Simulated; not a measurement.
A self-consistent single point of LiF (Fm-3m, 2 atoms in the cell) with the unnamed code.

Computed with PBE0, default PAW files made with PBE (plane waves; the unnamed code).

```
LiF
1.0
    0.00000     2.03437     2.03437
    2.03437     0.00000     2.03437
    2.03437     2.03437     0.00000
Li F
1 1
Direct
  0.00000   0.00000   0.00000
  0.50000   0.50000   0.50000
```

Reference input (self-consistent single point, DFT, PBE0, plane waves, default PAW files made with PBE): basis.ecutwfc = 30.9 Ry; kpoints.mp_grid.grid = 12 12 12; hamiltonian.xc = pbe0; hamiltonian.pseudopotentials = {kind: paw} (the program's default PAW files); scf.occupations.method = fermi_dirac; scf.occupations.width = 0.0037 Ry. This run's input differs from it in these lines:

Input for the unnamed code:
```diff
@@ -9,3 +9,3 @@
 basis:
-  ecutwfc: 30.9 Ry
+  ecutwfc: 18.4 Ry
 kpoints:
```

Output, abridged:

```
   [... inner SCF lines left out ...]
SCF 1 stopped early in 3 iterations: F = -1013.268378 eV  dr2 = 7.36e-3
Functional: x = 0.75 pbe(κ = 0.804, μ = 0.2195149727645171) + 0.25 exact, c = pbe(β = 0.06672455060314922)
Exchange kernel: α = 0.2500, full range, Wigner–Seitz truncation, v(0) = 32795.8615 eV·Å³, q-mesh 12×12×12, nearest image of the exchange supercell L = 34.52 …
SCF 2 stopped early in 7 iterations: F = -1013.550292 eV  dr2 = 4.23e-7
hybrid outer 1: dexx = +2.242e-3 eV, tail = 7.08e-6 eV
Exchange kernel: α = 0.2500, full range, Wigner–Seitz truncation, v(0) = 32795.8615 eV·Å³, q-mesh 12×12×12, nearest image of the exchange supercell L = 34.52 …
SCF 3 converged in 3 iterations: F = -1013.550426 eV  dr2 = 2.39e-10
hybrid outer 2: dexx = +1.020e-7 eV, tail = 4.47e-9 eV, Δε = 2.60e-3 eV (about 7.45e-5 eV left of the loop's levels)
hybrid SCF converged: 2 outer / 10 inner (+3 warm-up), last move |dexx| = 1.02e-7 eV, tail = 4.47e-9 eV
Stability not checked (fock_operator)
Free energy (F): -1013.550426 eV
Frozen-core exchange: fock
Internal energy: -1013.550426 eV  (E = F + TS)
E sigma→0 (E₀):  -1013.550426 eV
Fermi energy:    4.485349 eV
--- Forces (eV/Å), atoms counted from 1 ---
  atom   1  Li    -0.00000000     0.00000000    -0.00000000
  atom   2  F      0.00000000    -0.00000000    -0.00000000
--- Stress (GPa, compression-positive) ---
       -8.855702      -0.000000      -0.000000
        0.000000      -8.855702      -0.000000
       -0.000000      -0.000000      -8.855702
  P = ⅓ Tr σ = -8.8557 GPa (-88.557 kbar)
  The stress holds the Pulay correction. Without it, at fixed plane waves, as pw.x and ABINIT print it: P = -128.2471 GPa
```

The run converged, with 13 iterations in all over 3 SCF loops. Against the reference run the free energy goes up by 1.35 eV/atom, the pressure goes from -2.99 to -8.86 GPa and the gap on the mesh goes from 11.874 to 11.89 eV.

The starting cell comes from a database of computed structures (which also holds hypothetical and non-ambient phases and stackings), without a prior relaxation at this level. Its lattice was rescaled by a random factor within 2.5 % of one. The unnamed code's pressure includes its estimate of the finite-basis (Pulay) stress. Without the estimate this run gives -128.25 GPa. The cutoff lies below the one recommended for these files.

Cost on one core of a shared machine: roughly 50 s.
